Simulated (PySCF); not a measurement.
Gas-phase reaction: HNC + 2 C4H8 (trans-2-butene) ⇌ CH3NH2 + 4 C2H3 (vinyl)

Computed with PySCF and rigid-rotor harmonic-oscillator thermochemistry at 1 bar. † marks an energy on the PBE0/def2-TZVP geometry and frequencies; other levels use their own. 6-31G* has spherical d functions here. Open shells (unrestricted): C2H3 (vinyl) (multiplicity 2); the rest are closed-shell singlets. B3LYP is the form with VWN-RPA correlation.

PBE0/def2-TZVP gives ΔH°(298 K) = 970 kJ.

Q: What do BLYP/def2-TZVP†, PBE0/def2-SVP†, B3LYP/6-31G* give?

A: BLYP/def2-TZVP†: 906 kJ; PBE0/def2-SVP†: 1005 kJ; B3LYP/6-31G*: 983 kJ. For scale, ΔH°(298 K) is 970 kJ at this level, 1015 kJ at ωB97M-V/def2-TZVP†, and runs from 906 to 1153 kJ over the 14 levels computed († marks an energy on the PBE0/def2-TZVP geometry).
